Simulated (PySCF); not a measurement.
Gas-phase reaction: 2 SnHCl + 2 H + Cl₂ → 2 SnH₂Cl₂

Method: PySCF energies plus ideal-gas RRHO corrections (1 bar). † marks an energy on the PBE0/def2-TZVP geometry and frequencies. MP2 and CCSD(T) freeze the core. Open shells (unrestricted): H (multiplicity 2); the rest are closed-shell singlets. Sn: scalar-relativistic def2 core potential, no spin-orbit coupling. SnHCl, SnH₂Cl₂: computed as isolated molecules; such fragments, hydroxides, amides, oligomers or adducts are transient or little studied in the gas. MP2 isn't extrapolated to the basis-set limit; its ΔH°(298 K) is -854.3 kJ in def2-SVP and -833.3 kJ in def2-TZVPP. CCSD(T) isn't extrapolated to the basis-set limit; its ΔH°(298 K) is -835.7 kJ in def2-SVP and -844.3 kJ in def2-TZVPP. The harmonic model lacks anharmonicity and excited electronic states, which grow with temperature; levels with a mode under 35 cm⁻¹ are left out. Soft modes under 120 cm⁻¹ make the harmonic entropy rough for SnH₂Cl₂.

```csv
level,"ΔE electronic, kJ","ΔH°(298 K), kJ","ΔS°(298 K), J/K","ΔG°(1600 K), kJ"
CCSD(T)/def2-TZVPP†,-881,-844,-371,-247
MP2/def2-SVP†,-891,-854,-371,-257
MP2/def2-TZVPP†,-870,-833,-371,-236
PBE/def2-TZVP†,-806,-770,-371,-172
PBE0/def2-SVP†,-862,-826,-371,-228
```
ΔH° is lowest at MP2/def2-SVP† and highest at PBE/def2-TZVP†. No reference value is set beside these.
